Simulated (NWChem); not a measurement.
Molecule: C$_{5}$H$_{2}$F$_{2}$; SMILES C#CC(F)(F)C#C

Results from NWChem. Pople sets run with spherical d functions. All runs use the structure optimised with PBE0/def2-SVP. Level: M06-2X/6-31G* with SMD (1 M gas to 1 M solution), gas-phase geometry.

For solvent acetonitrile:

```yaml
solvation free energy (kcal/mol): -4.0
cavity-dispersion-structure term (kcal/mol): 2.4
```

Task: Estimate the same quantities for solvent water.

Result: 
* **solvation free energy (kcal/mol)**: 0.3
* **cavity-dispersion-structure term (kcal/mol)**: 6.8
